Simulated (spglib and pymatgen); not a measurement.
Space group Fm-3m (No. 225); a = b = c = 11.5529 Å, α = β = γ = 90.00°

| atom | site | symmetry | x | y | z |
|---|---|---|---|---|---|
| Cs | 8c | -43m | 0.2500 | 0.2500 | 0.2500 |
| Nd | 4b | m-3m | 0.5000 | 0.5000 | 0.5000 |
| Ag | 4a | m-3m | 0.0000 | 0.0000 | 0.0000 |
| Br | 24e | 4m.m | 0.0000 | 0.0000 | 0.2499 |

### Question
Do the factor-group analysis of the Γ-point phonons.

### Answer
Point group m-3m, 10 atoms in the primitive cell, 30 modes. Γ = A1g + Eg + T1g + 2T2g + 5T1u + T2u. Acoustic: T1u. IR active: 4T1u. Raman active: A1g + Eg + 2T2g. Silent: T1g + T2u. (Labels as in phonopy's character tables, standard setting.)

Coordinates from mp-1112944 of the Materials Project (computed, not measured). Analysis: spglib and pymatgen, 0.01 Å.
